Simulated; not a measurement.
# Phonons of Zr2W in the C11b ordering, part 4 of 4

Question: is the lattice of Zr2W in the C11b ordering stable, and if so, what are its coupling constant and resistivity?

DFT PBEsol, scalar-relativistic, plane waves, PAW.

So far, highest frequency, solved or plainly interpolated (cm⁻¹): step 5 (phonons: q 2×2×2, k 6×6×6) 182; step 6 (k-mesh 8×8×8) 211. Also lowest on path (cm⁻¹): step 5 -65.5. The relaxed cell has a = 3.357, c = 10.419 Å (conventional setting).

The structure was built from a prototype and need not be the compound's stable phase.

**7. Electron–phonon run: q 2×2×2, k 8×8×8, scattering 12×12×12**

Phonons, couplings and the Boltzmann equation in one run.

Input file input.yaml:

```yaml
crystal:
  lattice:
    - [3.3565766221, 0.0, 1.6157e-06]
    - [0.0, 3.3565766221, 1.6157e-06]
    - [1.6782858033, 1.6782858033, 5.2097320783]
  atoms:
    - { symbol: W, position: [0.0, 0.0, 0.0] }
    - { symbol: Zr, position: [0.6510736892, 0.6510736892, 0.6978526215] }
    - { symbol: Zr, position: [0.3489263108, 0.3489263108, 0.3021473785] }
kpoints:
  mp_grid: { grid: [8, 8, 8] }
hamiltonian:
  xc: pbesol
scf:
  occupations: { method: methfessel_paxton, width: 0.2 }
output:
  eigenvalues: true
phonons:
  method: dfpt
  qmesh: [2, 2, 2]
  temperatures: { t_max: 1000, t_step: 50 }
  qpath:
    path:
      - [[0.0, 0.0, 0.0], [0.5, 0.5, 0.5], [0.5, 0.5, 0.75], [0.5, 0.0, 0.5], [0.0, 0.0, 0.0], [0.0, 0.0, 0.5], [0.44811132, 0.0, 0.72405566]]
      - [[0.55188868, 0.0, 0.27594434], [0.0, 0.0, 0.0]]
      - [[0.5, 0.5, 0.5], [0.55188868, 0.44811132, 0.5]]
      - [[0.44811132, 0.44811132, 0.94811132], [0.0, 0.0, 0.5]]
    npoints: 10
  electrical_resistivity:
    mesh: [12, 12, 12]
    temperatures: [20.0, 50.0, 77.0, 100.0, 150.0, 200.0, 300.0, 400.0, 600.0, 800.0]
```

The run is started by

```
$ dft run input.yaml --threads 4 --pin off --max-ram 8192MiB --backend cpu --events-out ev --progress --plain --runs-dir out
```

Log:

```text
[the first part of the log is left out]
  E_hartree    = 646.884605
  E_xc         = -586.765071
  E_vxc        = -620.305509  (∫ρ·V_xc dr)
  E_paw        = -14237.193503  (= ΣΔE_a)
  E_vpaw       = -291.432827  (= ΣTr[D̂ρ^β])
  E_aug_tail   = -0.000017  (compensation charges beyond the density's cutoff)
  E_ewald      = -3688.758645
  E_core_change = 0.553233  (= ΣΔE_core)
  E_smearing   = -0.002473  (= −TS)
  E_closure    = 0.000000  (closes the sum)
  Σ components = -18513.446762   (vs F -18513.446762, Δ=0.00e0)
--- Band table (eV; the first three rows and the last of 59) ---
  k-point 0: bands = ["-56.3695", "-31.2691", "-31.1198", "-20.6539", "-20.5973", "-20.5973", "-9.7897", "-9.2658", "-9.2658", "-9.0180", "-9.0180", "-8.9845", "10.2226", "13.5681", "14.1744", "14.5102", "15.3167", "17.0858", "17.0858", "17.0909", "19.3812", "19.3834", "19.3834"]
  k-point 1: bands = ["-56.3695", "-31.2659", "-31.1232", "-20.6536", "-20.5973", "-20.5973", "-9.7613", "-9.2669", "-9.2669", "-9.0168", "-9.0167", "-9.0167", "10.3511", "13.4655", "13.9976", "14.3605", "15.5427", "17.0757", "17.0757", "17.1204", "18.7236", "18.7236", "19.6131"]
  k-point 2: bands = ["-56.3695", "-31.2574", "-31.1321", "-20.6527", "-20.5974", "-20.5974", "-9.6800", "-9.2695", "-9.2695", "-9.1075", "-9.0134", "-9.0134", "10.7167", "13.2729", "13.6529", "13.8936", "16.0995", "17.0539", "17.0539", "17.1970", "18.2060", "18.2060", "19.3958"]
  k-point 58: bands = ["-56.3617", "-31.1514", "-31.1203", "-20.7165", "-20.7165", "-20.6368", "-9.6550", "-9.6550", "-9.4888", "-9.2600", "-9.2600", "-9.1619", "13.2767", "13.7601", "15.1599", "15.1599", "15.6622", "15.7412", "15.7412", "18.0495", "18.0495", "19.5820", "19.9051"]
--- Phonons (Γ-DFPT): 4 representative perturbations + reference (Σ response iterations 16) ---
  ASR residual: 3.606e-5 → 0.000e0 eV/Å²; symmetrization residual: 2.666e-4 eV/Å²
  ASR residual per site (eV/Å²): 3.61e-5 1.19e-5 1.19e-5
  Γ frequencies (cm⁻¹): 0.00 0.00 0.00 120.56 120.56 142.57 142.75 142.75 210.67
--- Phonons (arbitrary-q DFPT): 4 irreducible q on the 2×2×2 mesh ---
  q = [0.0000, 0.0000, 0.0000] (star 1, of the zone-centre solve; hermiticity 2.91e-5, symmetrization 1.46e-5): -0.00 -0.00 -0.00 120.56 120.56 142.57 142.75 142.75 210.67
  q = [0.0000, 0.0000, -0.5000] (star 1, 4 solved perturbations in 490 linear systems a pass and spin channel, the states on 260 of 512 k-point pairs; hermiticity 2.84e-4, symmetrization 1.42e-4): 39.82 39.82 49.86 49.86 78.65 140.16 162.85 179.30 179.30
  q = [0.0000, -0.5000, 0.0000] (star 4, 6 solved perturbations on 150 of 512 k-point pairs; hermiticity 3.75e-4, symmetrization 1.66e-5): -27.67 101.78 101.93 113.02 116.31 133.87 141.61 176.64 181.49
  q = [-0.5000, -0.5000, 0.0000] (star 2, 4 solved perturbations in 600 linear systems a pass and spin channel, the states on 260 of 512 k-point pairs; hermiticity 1.74e-4, symmetrization 8.70e-5): 81.46 108.51 120.73 134.19 135.75 144.54 152.91 153.05 179.96
  sum rule: each row above includes the acoustic sum rule's correction from the zone centre's row sums; it moved no ω² by more than (0.23 cm⁻¹)²
  mesh force constants: q→R imaginary residual 2.22e-17; ASR residual 3.606e-5 → 0.000e0 eV/Å²; symmetrization residual 8.882e-15 eV/Å²
  interpolated dispersion: 94 rows × 9 modes
  density of states and harmonic sums: on the 20×20×12 q-mesh, interpolated from the force constants of a 2×2×2 supercell (no non-analytic term)
  largest difference from the sums on the solved wave vectors: F 1.77e-1 eV, S 2.42e-4 and C_V 6.45e-5 eV/K
  zero-point energy: 0.067690 eV/cell   skipped modes (ω ≤ 0): 130, of them read as no rigid motion or as one in doubt: 127 (1.267e-1 modes/cell left out, lowest -47.07 cm⁻¹)   left out of the sums: 1.41e-2 of the cell's modes: C_V's classical limit lies that fraction below 3 k_B per atom; for a crystal, a wire or a layer, F and S can be off by more, and a phonons.interpolated_qmesh denser along its periods is the remedy for the sampling
Error: electrical resistivity: the mode of lowest frequency at the wavevector [0.0000, 0.4167, -0.3333] is imaginary, -46.56 cm⁻¹ (written negative): the force constants describe an unstable lattice; relax the structure, enlarge phonons.supercell (under dfpt, kpoints.mp_grid), or, with a block electrical_resistivity or superconductivity, name a file of force constants under which the crystal is stable (phonons.electron_phonon_force_constants)
The harmonic force constants that this run solved are whole in <dir>
```

It took 96 s on 4 threads of Intel Xeon Platinum 8375C at 2.90GHz (Ice Lake), shared host; peak memory 1.2 GiB.

The run ended with an error.

The program's message: “electrical resistivity: the mode of lowest frequency at the wavevector [0.0000, 0.4167, -0.3333] is imaginary, -46.56 cm⁻¹ (written negative): the force constants describe an unstable lattice; relax t …”

The run stops because a mode is imaginary on the scattering mesh, where no scattering rate is defined; denser k meshes, other smearings and, between solved wavevectors, finer q meshes show whether the instability is real.

**8. Results**

```json
{
 "phonon run of the rows without a label of their own": "PBEsol, q 2×2×2, k 8×8×8",
 "softest mode on the q mesh": "-27.7 cm⁻¹ at q = (0, 0.5, 0)",
 "highest frequency, solved or plainly interpolated": "211 cm⁻¹"
}
```

What this shows: The lattice is dynamically unstable at this level: a mode at q = (0, 0.5, 0) is imaginary, 27.7i cm⁻¹, so no harmonic coupling constant or resistivity is defined for this structure. These meshes are coarse, and single modes of a metal can move by tens of cm⁻¹ with the k mesh. The mode is weak and these meshes are coarse, so a denser k mesh or another smearing could remove it. Spin–orbit coupling, left out here, matters for W. The structure was built by hand as an ordered model, and its stability against other phases was not tested.

[Logs are printed without paths, hosts, clocks, repeated set-up lines and the standing remarks that a program may print on its own settings, such as how far it seeks lower states.]

[Hosts, paths, dates, database ids (printed as entryN), source tags and the programs' standing remarks are cut or masked in the printed files.]
